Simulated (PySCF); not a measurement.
Gas-phase reaction: 5 GeH2Cl2 ⇌ 2 GeH3 + 3 GeHCl3 + HCl

Method: PySCF energies (xtb for GFN2) plus ideal-gas RRHO corrections (1 bar). † marks an energy on the PBE0/def2-TZVP geometry and frequencies; other levels use their own. 6-31G* has spherical d functions here. Open shells (unrestricted): GeH3 (multiplicity 2); the rest are closed-shell singlets. GFN2 has no spin-polarisation term. B3LYP is the form with VWN-RPA correlation. Ge: all electrons, no relativistic terms. GeH3: computed as isolated molecules; such fragments, hydroxides, amides, oligomers or adducts are transient or little studied in the gas. The harmonic model lacks anharmonicity and excited electronic states, which grow with temperature; levels with a mode under 35 cm⁻¹ are left out.

| level | ΔE electronic, kJ | ΔH°(298 K), kJ | ΔS°(298 K), J/K | ΔG°(1200 K), kJ |
|---|---|---|---|---|
| B3LYP/6-31G* | 348 | 334 | 130 | 174 |
| B3LYP/def2-TZVP† | 340 | 326 | 131 | 165 |
| BLYP/def2-TZVP† | 328 | 314 | 131 | 153 |
| GFN2-xTB | 457 | 440 | 137 | 274 |
| PBE0/def2-SVP† | 340 | 326 | 131 | 166 |
ΔH° is lowest at BLYP/def2-TZVP† and highest at GFN2-xTB. No reference value is set beside these.
